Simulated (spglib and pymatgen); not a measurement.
## LaGa2Ni3 structure problem

The cell below is in an arbitrary setting: basis, origin, orientation and order of atoms are not standard.

```yaml
crystal:
  lattice:
    - [13.35993, -7.71336, 0.00000]
    - [8.90662, 0.00000, 0.00000]
    - [-13.35993, 7.71336, 4.12173]
  atoms:
    - { symbol: Ga, position: [0.61834, 0.49821, 0.64179] }
    - { symbol: Ga, position: [0.86158, 0.75497, 0.14179] }
    - { symbol: Ga, position: [0.16728, 0.67480, 0.64179] }
    - { symbol: Ga, position: [0.92404, 0.16128, 0.14179] }
    - { symbol: Ga, position: [0.89281, 0.49821, 0.64179] }
    - { symbol: Ga, position: [0.39281, 0.75497, 0.14179] }
    - { symbol: La, position: [0.39281, 0.22374, 0.14179] }
    - { symbol: La, position: [0.55948, 0.22374, 0.64179] }
    - { symbol: La, position: [0.22614, 0.22374, 0.64179] }
    - { symbol: Ni, position: [0.89281, 0.93735, 0.64179] }
    - { symbol: Ni, position: [0.55867, 0.26444, 0.14179] }
    - { symbol: Ni, position: [0.76524, 0.64475, 0.14179] }
    - { symbol: Ni, position: [0.17920, 0.93735, 0.64179] }
    - { symbol: Ni, position: [0.02038, 0.76203, 0.14179] }
    - { symbol: Ni, position: [0.60642, 0.79652, 0.64179] }
    - { symbol: Ni, position: [0.22695, 0.76203, 0.14179] }
    - { symbol: Ni, position: [0.18625, 0.26444, 0.14179] }
    - { symbol: Ni, position: [0.59937, 0.64475, 0.14179] }
```

Q: Determine the space group and list the independent atoms.

A: Hexagonal, point group -6m2, Pearson symbol hP18; the primitive cell holds 18 atoms. Sites, in one of the equivalent choices of origin:

Space group P-62m (No. 189); a = b = 8.9066 Å, c = 4.1217 Å, α = β = 90.00°, γ = 120.00°

```csv
atom,site,symmetry,x,y,z
La,2d,-6..,0.3333,0.6667,0.5000
La,1a,-62m,0.0000,0.0000,0.0000
Ga,3f,m2m,0.0000,0.5312,0.0000
Ga,3g,m2m,0.7255,0.7255,0.5000
Ni,6j,m..,0.1659,0.3724,0.0000
Ni,3g,m2m,0.2864,0.2864,0.5000
```

Coordinates from mp-1223449 of the Materials Project (computed, not measured). (spglib and pymatgen; tolerance 0.01 Å.)
